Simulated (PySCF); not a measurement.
Gas-phase reaction: 3 AlH3 + 2 CH4 + 2 C2H2 (acetylene) ⇌ 3 AlH(CH3)2

Computed with PySCF and rigid-rotor harmonic-oscillator thermochemistry at 1 bar. † marks an energy on the PBE0/def2-TZVP geometry and frequencies. MP2 and CCSD(T) freeze the core. All species are closed-shell singlets. B3LYP is the form with VWN-RPA correlation. AlH3, AlH(CH3)2: computed as isolated molecules; such fragments, hydroxides, amides, oligomers or adducts are transient or little studied in the gas. MP2 isn't extrapolated to the basis-set limit. CCSD(T) isn't extrapolated to the basis-set limit.

MP2/def2-SVP† gives ΔH°(298 K) = -670 kJ.

Task: What do PBE0/def2-SVP†, B3LYP/def2-TZVP†, CCSD(T)/def2-TZVPP† give?

Result: PBE0/def2-SVP†: -781 kJ; B3LYP/def2-TZVP†: -648 kJ; CCSD(T)/def2-TZVPP†: -679 kJ. For scale, ΔH°(298 K) is -670 kJ at this level, -713 kJ at ωB97M-V/def2-TZVP†, and runs from -868 to -573 kJ over the 19 levels computed.
